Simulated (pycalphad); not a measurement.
# Effect of Li content in Al-Li

Source of the numbers: pycalphad with the COST 507 light-alloy database (1999); pressure 1 atm. The database dates from 1999; later assessments differ in places, in temperatures and in the compounds included. Amounts are mole fractions of atoms.

Task: One of these alloys has its liquidus at 899 K, its solidus at 869 K, and holds ALLI 0.55, fcc 0.45 at 700 K. Which?
A) Al-79Li (at.%)
B) Al-59.25Li (at.%)
C) Al-29.63Li (at.%)
D) Al-39.5Li (at.%)

Result: C, Al-29.63Li (at.%). The others: Al-39.5Li (at.%), liquidus 956, solidus 869; Al-59.25Li (at.%), liquidus 957, solidus 794; Al-79Li (at.%), liquidus 777, solidus 448

Database names, with the compositions (at.%) that they take in these runs: ALLI: Li 46-55 Al 45-54.
